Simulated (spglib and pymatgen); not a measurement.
CuAu$_{3}$ in Pm-3m

```cif
data_Au3Cu
_chemical_formula_sum 'Cu1 Au3'
_space_group_name_H-M_alt 'Pm-3m'
_space_group_IT_number 221
_space_group_name_Hall '-P 4 2 3'
_cell_length_a 4.01290
_cell_length_b 4.01290
_cell_length_c 4.01290
_cell_angle_alpha 90.000
_cell_angle_beta 90.000
_cell_angle_gamma 90.000
loop_
_atom_site_label
_atom_site_type_symbol
_atom_site_symmetry_multiplicity
_atom_site_Wyckoff_symbol
_atom_site_fract_x
_atom_site_fract_y
_atom_site_fract_z
_atom_site_occupancy
Cu1 Cu 1 a 0.00000 0.00000 0.00000 1
Au1 Au 3 c 0.00000 0.50000 0.50000 1
```

**Question.** Do the factor-group analysis of the Γ-point phonons.

**Answer.** Point group m-3m, 4 atoms in the primitive cell, 12 modes. Γ = 3T1u + T2u. Acoustic: T1u. IR active: 2T1u. Raman active: none. Silent: T2u. (Labels as in phonopy's character tables, standard setting.)

Structure: Materials Project mp-2103, relaxed with DFT. Worked out with spglib and pymatgen to 0.01 Å.
